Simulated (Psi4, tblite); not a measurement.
Interaction energy of C4H4S ··· COS (SMILES c1ccsc1 and O=C=S). Monomers: optimised at B3LYP-D3(BJ) (def2-TZVP), held rigid. Orientation: lowest of the rigid-body minima from ten starts at GFN2-xTB. Only R, the distance of the centres of mass, is varied, so the lowest point isn't the relaxed dimer.

Computed with: GFN2-xTB (tblite); SAPT0/jun-cc-pVDZ, frozen core (Psi4).

Interaction energies in kJ/mol:

```tsv
R / Å	GFN2-xTB
2.86	3.37
3.05	-7.35
3.19	-10.74
3.43	-12.28
3.65	-11.56
3.83	-10.43
4.11	-8.44
4.40	-6.50
4.91	-3.86
5.63	-1.73
6.61	-0.53
7.95	-0.04
```

### Question
Estimate the SAPT0/jun-cc-pVDZ values at these points.

### Answer
2.86: 28.94; 3.05: 6.76; 3.19: -1.92; 3.43: -8.30; 3.65: -9.36; 3.83: -8.81; 4.11: -7.16; 4.40: -5.44; 4.91: -3.22; 5.63: -1.56; 6.61: -0.65; 7.95: -0.23 (kJ/mol).
